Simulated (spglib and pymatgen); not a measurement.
SmReB4 in Pbam

Space group Pbam (No. 55); a = 6.034 Å, b = 11.667 Å, c = 3.655 Å, α = 90.00°, β = 90.00°, γ = 90.00°

```json
[
 {"atom": "Sm", "site": "4h", "symmetry": "..m", "x": "0.3753", "y": "0.1506", "z": "0.5000"},
 {"atom": "Re", "site": "4h", "symmetry": "..m", "x": "0.3696", "y": "0.4138", "z": "0.5000"},
 {"atom": "B", "site": "4g", "symmetry": "..m", "x": "0.1129", "y": "0.0464", "z": "0.0000"},
 {"atom": "B", "site": "4g", "symmetry": "..m", "x": "0.1396", "y": "0.4680", "z": "0.0000"},
 {"atom": "B", "site": "4g", "symmetry": "..m", "x": "0.0242", "y": "0.1903", "z": "0.0000"},
 {"atom": "B", "site": "4g", "symmetry": "..m", "x": "0.2168", "y": "0.3163", "z": "0.0000"}
]
```

Describe the stacking of atomic layers parallel to (001) and the surface mesh of an ideal cut.

Surface mesh 6.034 Å × 11.667 Å, angle 90.0°, area 70.39 Å². The stacking repeats (up to a lateral shift) every 3.655 Å. Layers (atoms within 0.1 Å grouped), per mesh:

```json
[
 {"layer": "1", "height (Å)": "0.00", "atoms": "Re4 Sm4", "gap to next (Å)": "1.83"},
 {"layer": "2", "height (Å)": "1.83", "atoms": "B16", "gap to next (Å)": "1.83"}
]
```

The structure is the DFT-relaxed one (GGA, GGA+U or r2SCAN) of Materials Project entry mp-1208888. Analysis: spglib and pymatgen, 0.01 Å.
